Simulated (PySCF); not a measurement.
C₂H₃BO₃, SMILES O=C1COB1O.

Geometry: TPSSh-D3(BJ)/def2-SVP. This is a generated structure with no PubChem entry under its InChIKey; it may be hypothetical. Other conformers were not sampled.

These are PBE/def2-TZVP run with PySCF values and carry that method's errors.

The molecule is in vacuum.

Computed frontier levels, gap, dipole moment and polarisability:
```yaml
highest_occupied_level: -5.74 eV
lowest_empty_level: -3.08 eV
orbital_gap: 2.67 eV
dipole_moment: 0.081 e·Å
quadrupole, principal values (traceless, Buckingham form, about the centre of nuclear charge): -15.55, 3.36, 12.19 D·Å
mean_static_polarisability: 45.4 bohr³ (6.73 Å³)
polarisability_principal_values: 32.4, 49.0, 54.8 bohr³
```
